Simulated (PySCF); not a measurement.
ZrOBr, SMILES [O]=[Zr][Br] (connectivity only; charge and spin as stated), neutral, multiplicity 2. Geometry: PBE0-D3(BJ)/def2-TZVP. The spin state was assumed, not searched. The def2 effective core potentials stand for the cores of Zr; spin–orbit coupling is left out.

Method: PBE0-D3(BJ)/def2-TZVP (PySCF 2.14.0).

Harmonic wavenumbers (cm⁻¹): 154, 283, 990. Rotational constants (GHz): 15.78, 1.580, 1.436; symmetry number 1.

Q: Work out the zero-point energy and the ideal-gas rigid-rotor harmonic-oscillator thermochemistry at 298.15 K and 1 atm.

A: ZPE = ½ Σ hcν = ½ × 1427 cm⁻¹ = 8.54 kJ/mol. H − E(el) = 21.38 kJ/mol. Entropy in J/(mol K): translation 174.00, rotation 111.29, vibration 17.70, spin 5.76, total 308.75. G − E(el) = -70.67 kJ/mol. Cp = 49.96 J/(mol K).
